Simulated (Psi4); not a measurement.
A dimer, CH4S ··· Na+ (SMILES CS and [Na+]) (charge +1); the first 6 atoms form monomer A.

```
7

C     -0.4978     0.0229    -0.0002
S      1.1929     0.7050     0.0064
H     -1.1693     0.8797     0.0058
H     -0.6860    -0.5762     0.8881
H     -0.6846    -0.5625    -0.8979
H      1.8448    -0.4690    -0.0020
Na     2.0343     2.1901    -2.7772
```

Question: What interaction energy does SAPT0/jun-cc-pVDZ, all electrons correlated run with Psi4 give, and which attractive term is the largest?

Answer: Total -64.96 kJ/mol: electrostatics -46.35, exchange 6.45, induction -24.91, dispersion -0.15. The most attractive term is electrostatics.
